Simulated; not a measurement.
This concerns the adsorption energy of N2 on slab B, per molecule. Reaction: cell B + N2 (gas) → cell A. The sign is products less reactants.

Cell A: a slab of VN (rock salt, Fm-3m) cut along (100), 65 atoms, square cell of 8.23 Å (67.8 Å²), symmetry P4mm within 0.02 Å, 7.6 Å thick under 16 Å of vacuum, in-plane vectors held at the crystal's; planes from bottom to top: V8N8 × 4 | N, its two faces unlike (dipole correction applied); added, foreign or displaced atoms, above the top plane: N bound to 1 N at 1.25 Å; partly filled levels (a metallic host or states in the gap) with PBE; against B it holds N2 more, on a cell with 16 atoms a plane; spin state with PBE: no moments, k-point mesh 3×3×1.
```
CELL_PARAMETERS angstrom
      8.23438     0.00000     0.00000
      0.00000     8.23438     0.00000
      0.00000     0.00000    23.47175
ATOMIC_POSITIONS crystal
  V  0.99747 0.99747 0.34520
  N  0.25000 0.00017 0.33448
  V  0.99996 0.25000 0.42226
  N  0.25000 0.25000 0.43010
  V  0.25000 0.99996 0.42226
  N  0.00014 0.00014 0.42876
  V  0.25000 0.25000 0.34611
  N  0.00017 0.25000 0.33448
  V  0.00017 0.00017 0.52269
  N  0.25000 0.99956 0.51735
  V  0.97357 0.25000 0.60004
  V  0.25000 0.97357 0.60004
  N  0.00314 0.00314 0.61030
  V  0.25000 0.25000 0.52491
  N  0.99956 0.25000 0.51735
  V  0.99747 0.50253 0.34520
  N  0.25000 0.49983 0.33448
  V  0.99975 0.75000 0.42252
  N  0.25000 0.75000 0.42936
  V  0.25000 0.50004 0.42226
  N  0.00014 0.49986 0.42876
  V  0.25000 0.75000 0.34546
  N  0.00018 0.75000 0.33353
  V  0.00017 0.49983 0.52269
  N  0.25000 0.50044 0.51735
  V  0.99715 0.75000 0.59952
  N  0.25000 0.75000 0.61426
  V  0.25000 0.52643 0.60004
  N  0.00314 0.49686 0.61030
  V  0.25000 0.75000 0.52125
  N  0.99979 0.75000 0.51586
  V  0.50253 0.99747 0.34520
  N  0.75000 0.00018 0.33353
  V  0.50004 0.25000 0.42226
  N  0.75000 0.25000 0.42936
  V  0.75000 0.99975 0.42252
  N  0.49986 0.00014 0.42876
  V  0.75000 0.25000 0.34546
  N  0.49983 0.25000 0.33448
  V  0.49983 0.00017 0.52269
  N  0.75000 0.99979 0.51586
  V  0.52643 0.25000 0.60004
  N  0.75000 0.25000 0.61426
  V  0.75000 0.99715 0.59952
  N  0.49686 0.00314 0.61030
  V  0.75000 0.25000 0.52125
  N  0.50044 0.25000 0.51735
  V  0.50253 0.50253 0.34520
  N  0.75000 0.49982 0.33353
  V  0.50025 0.75000 0.42252
  N  0.75000 0.75000 0.42840
  V  0.75000 0.50025 0.42252
  N  0.49986 0.49986 0.42876
  V  0.75000 0.75000 0.34477
  N  0.49982 0.75000 0.33353
  V  0.49983 0.49983 0.52269
  N  0.75000 0.50021 0.51586
  V  0.50285 0.75000 0.59952
  N  0.75000 0.75000 0.61021
  V  0.75000 0.50285 0.59952
  N  0.49686 0.49686 0.61030
  V  0.75000 0.75000 0.52143
  N  0.50021 0.75000 0.51586
  N  0.25000 0.25000 0.60439
  N  0.25000 0.25000 0.65767
```

Cell B: a slab of VN (rock salt, Fm-3m) cut along (100), 63 atoms, square cell of 8.23 Å (67.8 Å²), symmetry P4mm within 0.02 Å, 6.6 Å thick under 16 Å of vacuum, in-plane vectors held at the crystal's; planes from bottom to top: V8N8 × 3 | V8N7; N missing from the crystal's sites; partly filled levels (a metallic host or states in the gap) with PBE; spin state with PBE: no moments, k-point mesh 3×3×1.
```yaml
crystal:
  lattice:
    - [8.23438, 0.00000, 0.00000]
    - [0.00000, 8.23438, 0.00000]
    - [0.00000, 0.00000, 22.17579]
  atoms:
    - { symbol: V, position: [0.99871, 0.99871, 0.36583] }
    - { symbol: N, position: [0.25000, 0.99965, 0.35476] }
    - { symbol: V, position: [0.99529, 0.25000, 0.44877] }
    - { symbol: N, position: [0.25000, 0.25000, 0.45142] }
    - { symbol: V, position: [0.25000, 0.99529, 0.44877] }
    - { symbol: N, position: [0.99987, 0.99987, 0.45431] }
    - { symbol: V, position: [0.25000, 0.25000, 0.36603] }
    - { symbol: N, position: [0.99965, 0.25000, 0.35476] }
    - { symbol: V, position: [0.00243, 0.00243, 0.55307] }
    - { symbol: N, position: [0.25000, 0.00110, 0.54751] }
    - { symbol: V, position: [0.97606, 0.25000, 0.63407] }
    - { symbol: V, position: [0.25000, 0.97606, 0.63407] }
    - { symbol: N, position: [0.00619, 0.00619, 0.64729] }
    - { symbol: V, position: [0.25000, 0.25000, 0.53788] }
    - { symbol: N, position: [0.00110, 0.25000, 0.54751] }
    - { symbol: V, position: [0.99871, 0.50129, 0.36583] }
    - { symbol: N, position: [0.25000, 0.50035, 0.35476] }
    - { symbol: V, position: [0.99857, 0.75000, 0.44730] }
    - { symbol: N, position: [0.25000, 0.75000, 0.45374] }
    - { symbol: V, position: [0.25000, 0.50471, 0.44877] }
    - { symbol: N, position: [0.99987, 0.50013, 0.45431] }
    - { symbol: V, position: [0.25000, 0.75000, 0.36537] }
    - { symbol: N, position: [0.99991, 0.75000, 0.35332] }
    - { symbol: V, position: [0.00243, 0.49757, 0.55307] }
    - { symbol: N, position: [0.25000, 0.49890, 0.54751] }
    - { symbol: V, position: [0.99976, 0.75000, 0.63464] }
    - { symbol: N, position: [0.25000, 0.75000, 0.64907] }
    - { symbol: V, position: [0.25000, 0.52394, 0.63407] }
    - { symbol: N, position: [0.00619, 0.49381, 0.64729] }
    - { symbol: V, position: [0.25000, 0.75000, 0.55124] }
    - { symbol: N, position: [0.99970, 0.75000, 0.54660] }
    - { symbol: V, position: [0.50129, 0.99871, 0.36583] }
    - { symbol: N, position: [0.75000, 0.99991, 0.35332] }
    - { symbol: V, position: [0.50471, 0.25000, 0.44877] }
    - { symbol: N, position: [0.75000, 0.25000, 0.45374] }
    - { symbol: V, position: [0.75000, 0.99857, 0.44730] }
    - { symbol: N, position: [0.50013, 0.99987, 0.45431] }
    - { symbol: V, position: [0.75000, 0.25000, 0.36537] }
    - { symbol: N, position: [0.50035, 0.25000, 0.35476] }
    - { symbol: V, position: [0.49757, 0.00243, 0.55307] }
    - { symbol: N, position: [0.75000, 0.99970, 0.54660] }
    - { symbol: V, position: [0.52394, 0.25000, 0.63407] }
    - { symbol: N, position: [0.75000, 0.25000, 0.64907] }
    - { symbol: V, position: [0.75000, 0.99976, 0.63464] }
    - { symbol: N, position: [0.49381, 0.00619, 0.64729] }
    - { symbol: V, position: [0.75000, 0.25000, 0.55124] }
    - { symbol: N, position: [0.49890, 0.25000, 0.54751] }
    - { symbol: V, position: [0.50129, 0.50129, 0.36583] }
    - { symbol: N, position: [0.75000, 0.50009, 0.35332] }
    - { symbol: V, position: [0.50143, 0.75000, 0.44730] }
    - { symbol: N, position: [0.75000, 0.75000, 0.45357] }
    - { symbol: V, position: [0.75000, 0.50143, 0.44730] }
    - { symbol: N, position: [0.50013, 0.50013, 0.45431] }
    - { symbol: V, position: [0.75000, 0.75000, 0.36488] }
    - { symbol: N, position: [0.50009, 0.75000, 0.35332] }
    - { symbol: V, position: [0.49757, 0.49757, 0.55307] }
    - { symbol: N, position: [0.75000, 0.50030, 0.54660] }
    - { symbol: V, position: [0.50024, 0.75000, 0.63464] }
    - { symbol: N, position: [0.75000, 0.75000, 0.64614] }
    - { symbol: V, position: [0.75000, 0.50024, 0.63464] }
    - { symbol: N, position: [0.49381, 0.49381, 0.64729] }
    - { symbol: V, position: [0.75000, 0.75000, 0.55213] }
    - { symbol: N, position: [0.50030, 0.75000, 0.54660] }
```

Reference: an isolated N2 molecule (singlet) in a box of 11 × 11 × 13 Å.

Plane-wave PAW calculations with the program, its PAW set soft_1, cutoff 420 eV. The structures are at rest with PBE, within the held lattices; other levels are single points on them. Neutral cells; Fermi-Dirac smearing of at most 0.05 eV in the solids, energies taken to zero width. The lattices are those relaxed with PBE, so at other levels the solids can be strained, which adds to the spread. Larger cells are relaxed from a start prepared with the learned potential CHGNet, on a coarser mesh till forces fall under 0.03 eV/Å, which some starts already meet. A dispersion term (D3(BJ), or D4 for r2SCAN) was computed beside these levels and is taken off wherever the name lacks it. Static lattices, no vibrational contributions. The structures are the rest points that the relaxations reached, not proven lowest. The d electrons get no Hubbard U. No correction for cell size. Cell A has symmetry P4mm within 0.02 Å and got no random move, so less symmetric positions, which may lie lower, weren't tried. Cell B has symmetry P4mm within 0.02 Å and got no random move, so less symmetric positions, which may lie lower, weren't tried.

Levels: PBE, PBE+D3(BJ), LDA, PBEsol, RPBE.

Question: Is the change downhill or uphill at each level?

Answer: too close to call: PBE (-0.02); downhill: PBE+D3(BJ) (-0.46), LDA (-1.03), PBEsol (-0.50); uphill: RPBE (0.46) (values in eV; within 0.05 eV of zero counts as too close to call). The levels shown span 1.49 eV, from LDA (-1.03) to RPBE (0.46). They disagree on the sign.
